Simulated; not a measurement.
**Convergence study of the plane-wave cutoff for ScCuO2 (R3m, 4 atoms in the cell)**

```
ScCuO2
1.0
    1.61966     0.93511     5.71802
   -1.61966     0.93511     5.71802
    0.00000    -1.87023     5.71802
Sc Cu O
1 1 2
Cartesian
  0.00000   0.00000   8.62704
  0.00000   0.00000   0.00000
  0.00000   0.00000  15.32144
  0.00000   0.00000   1.83264
```

Computed with PBEsol, default PAW files made with PBE (plane waves).

Base settings: basis.ecutwfc = 30.9 Ry; kpoints.mp_grid.grid = 9 9 9; hamiltonian.xc = pbesol; hamiltonian.pseudopotentials = {kind: paw} (the program's default PAW files); scf.occupations.method = fermi_dirac; scf.occupations.width = 0.0007 Ry.

The second cell is the first with its lattice scaled by 0.98.

The mesh stays at the base's, so the ladder's end is converged at best in this setting alone.

The first pressure column holds the program's estimate of the finite-basis (Pulay) stress, which hides part of the cutoff error; the other is without it.

Only quantities that move along the ladder and can be compared are tabulated.

The count of work is k-points × plane waves × bands × iterations; it is no time. 

The starting cell comes from a database of computed structures (which also holds hypothetical and non-ambient phases and stackings), without a prior relaxation at this level. Its lattice was rescaled by up to half a per cent. One atom was moved a little off its site on purpose. In the base run, with a pressure of about -5 GPa the cell is away from its equilibrium volume at this level.

| basis.ecutwfc | free energy less the last step's (meV/atom) | energy of the compressed cell less the first (meV/atom) | pressure (GPa) | pressure without the Pulay estimate (GPa) | largest difference of a force vector from the last step's (eV/Å) | count of work / last |
|---|---|---|---|---|---|---|
| 10.7 Ry | 39920.80 | 201.28 | 19.24 | -1480.08 | 4.573 | 0.088 |
| 12.5 Ry | 18742.41 | 65.39 | 12.42 | -790.84 | 1.608 | 0.095 |
| 14 Ry | 10031.89 | 59.54 | 4.79 | -475.80 | 2.701 | 0.11 |
| 15.4 Ry | 5585.89 | 30.45 | -1.52 | -297.60 | 2.205 | 0.12 |
| 16.9 Ry | 2992.37 | -24.99 | -5.91 | -180.96 | 1.262 | 0.13 |
| 18.4 Ry | 1578.69 | -7.93 | -6.63 | -109.21 | 0.559 | 0.15 |
| 21.7 Ry | 362.99 | -4.84 | -5.33 | -35.25 | 0.007 | 0.20 |
| 24.6 Ry | 90.75 | -3.32 | -5.19 | -14.08 | 0.023 | 0.20 |
| 27.9 Ry | 18.27 | -4.13 | -5.24 | -7.30 | 0.006 | 0.23 |
| 30.9 Ry | 4.35 | -4.07 | -5.24 | -5.74 | 0.001 | 0.27 |
| 33.8 Ry | 1.48 | -4.02 | -5.23 | -5.34 | 0.001 | 0.31 |
| 37.1 Ry | 0.91 | -4.01 | -5.23 | -5.25 | 0.001 | 0.34 |
| 41.5 Ry | 0.70 | -4.03 | -5.23 | -5.25 | 0.001 | 0.41 |
| 46.3 Ry | 0.51 | -4.05 | -5.23 | -5.25 | 0.000 | 0.49 |
| 54 Ry | 0.39 | -4.06 | -5.24 | -5.24 | 0.000 | 0.61 |
| 61.7 Ry | 0.23 | -4.06 | -5.24 | -5.25 | 0.000 | 0.75 |
| 74.2 Ry | 0.00 | -4.07 | -5.24 | -5.24 | 0.000 | 1.0 |

Coarsest basis.ecutwfc that holds the pressure within 0.5 GPa of the last step, with all finer ones: 21.7 Ry, at 0.20 of the last step's count of work; the step before is off by 1.4 GPa.

Coarsest basis.ecutwfc that holds the forces within 0.02 eV/Å of the last step, with all finer ones: 27.9 Ry, at 0.23 of the last step's count of work; the step before is off by 0.023 eV/Å.

Coarsest basis.ecutwfc that holds the pressure without the Pulay estimate within 1 GPa of the last step, with all finer ones: 30.9 Ry, at 0.27 of the last step's count of work; the step before is off by 2.1 GPa.

The energy difference between the two cells stays within 1 meV/atom of the last step's from 21.7 Ry on, the total only from 37.1 Ry on: much of the error is common to both cells and cancels.

At the lowest cutoff the pressure without the Pulay estimate lies 1470 GPa under the last step's, the usual sign of Pulay stress in an incomplete plane-wave basis.

Keys are those of the program.
